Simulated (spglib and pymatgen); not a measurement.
Space group Fddd, origin choice 1 (No. 70); a = 6.681 Å, b = 11.860 Å, c = 29.777 Å, α = β = γ = 90.00°

```
atom  site  symmetry       x       y       z
----  ----  --------  ------  ------  ------
Yb     16g       ..2  0.0000  0.0000  0.2495
Yb     16g       ..2  0.0000  0.0000  0.0914
Se     32h         1  0.0058  0.2490  0.5796
Se     16e       2..  0.1819  0.0000  0.0000
```

Do the factor-group analysis of the Γ-point phonons.

Point group mmm, 20 atoms in the primitive cell, 60 modes. Γ = 6Ag + 7B1g + 9B2g + 8B3g + 6Au + 7B1u + 9B2u + 8B3u. Acoustic: B1u + B2u + B3u. IR active: 6B1u + 8B2u + 7B3u. Raman active: 6Ag + 7B1g + 9B2g + 8B3g. Silent: 6Au. (Labels as in phonopy's character tables, standard setting.)

Coordinates from mp-7208 of the Materials Project (computed, not measured). Worked out with spglib and pymatgen to 0.01 Å.
